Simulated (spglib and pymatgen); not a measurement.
This cell was written in a non-standard basis with a shifted origin.

```
YbCuBi
1.0
    2.29794     3.98016    -8.01040
    4.59589     0.00000     8.01040
    2.29794    -3.98016     0.00000
Bi Cu Yb
4 4 4
Direct
  0.00942   0.74846   0.99561
  0.50942   0.24846   0.49561
  0.59276   0.83179   0.24561
  0.09276   0.33179   0.74561
  0.34276   0.08179   0.99561
  0.84276   0.58179   0.49561
  0.75942   0.99846   0.74561
  0.25942   0.49846   0.24561
  0.05109   0.04012   0.37061
  0.80109   0.29012   0.12061
  0.30109   0.79012   0.62061
  0.55109   0.54012   0.87061
```

**Question.** Reduce this cell to its standard setting and name the space group.

**Answer.** Hexagonal, point group 6/mmm, Pearson symbol hP6; the primitive cell holds 6 atoms. Sites, in one of the equivalent choices of origin:

Space group P6₃/mmc (No. 194); a = b = 4.5959 Å, c = 8.0104 Å, α = β = 90.00°, γ = 120.00°

| atom | site | symmetry | x | y | z |
|---|---|---|---|---|---|
| Yb | 2a | -3m. | 0.0000 | 0.0000 | 0.0000 |
| Cu | 2d | -6m2 | 0.6667 | 0.3333 | 0.2500 |
| Bi | 2c | -6m2 | 0.3333 | 0.6667 | 0.2500 |

The structure is the DFT-relaxed one (GGA, GGA+U or r2SCAN) of Materials Project entry mp-22960. Worked out with spglib and pymatgen to 0.01 Å.
